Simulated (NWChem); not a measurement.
```
           SMILES    formula       geometry optimised at
-  --------------  ---------  --------------------------
A  CC([SiH2]Cl)=O  C2H5ClOSi  B3LYP/6-31G* (spherical d)
B     CC[SiH](F)F   C2H6F2Si               PBE0/def2-SVP
C  C=C(Cl)[SiH2]O  C2H5ClOSi  B3LYP/6-31G* (spherical d)
D    Cl[SiH]1COC1  C2H5ClOSi  B3LYP/6-31G* (spherical d)
```

Q: Rank by dipole moment, lowest first, as NWChem gives it at B3LYP/def2-TZVP. Flexible species stand in one conformer each, which need not be the lowest.

A: D (0.19 D), C (0.68 D), A (1.36 D), B (2.30 D)
